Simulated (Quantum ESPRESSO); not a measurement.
```xyz
14
Lattice="0.0000 8.1514 2.6192 4.0641 0.0000 2.6192 4.0641 8.1514 0.0000" Properties=species:S:1:pos:R:3 pbc="T T T"
P      3.4010     9.3718     2.0715
P      4.7272     6.9310     2.0715
P      2.6952     5.2961     3.3812
P      5.4331    11.0067     3.3812
O      2.7172     9.0505     3.3032
O      5.4111     7.2523     3.3032
O      7.4431    13.1262     4.6128
O      4.7492    11.3280     4.6128
O      6.0962    12.2271     2.6201
O      4.0641     8.1514     1.3105
O      4.6162    10.3800     2.2049
O      3.5120     5.9228     2.2049
O      5.5441    14.4557     3.5145
O      6.6483     9.9985     3.5145
```
The geometry is a computed Materials Project entry, not a measured one. It is P2O5 in Fdd2; whether this form has been observed was not checked. Stability against distortions was not tested. Forces on the atoms reach 1.08 eV/Å at this level.

A lattice sum over point charges, one formal value an element (P +5, O -2), with no Sternheimer factor, costs far less than a self-consistent run. Taken along the main axis of each site's self-consistent tensor, it gives:

| site | V along that axis, point charges (a.u.) |
|---|---|
| P (atoms 1, 2, 3, 4) | -0.162 |
| O1 (atoms 5, 6, 7, 8) | 0.451 |
| O2 (atoms 9, 10) | 0.421 |
| O3 (atoms 11, 12, 13, 14) | 0.527 |

How do the values of the PAW reconstruction of the field gradient on a scalar-relativistic PBE ground state (a modified build of Quantum ESPRESSO, JTH datasets) compare?


| site | Vzz, PAW (a.u.) | PAW over point charges |
|---|---|---|
| P | -0.703 | 4.3 |
| O1 | 0.690 | 1.5 |
| O2 | 1.347 | 3.2 |
| O3 | 1.449 | 2.8 |
  Cores are frozen. Against all-electron runs on small test molecules, this scheme's |Vzz| missed by −2 to +6 % on O. P had no test against all-electron runs.
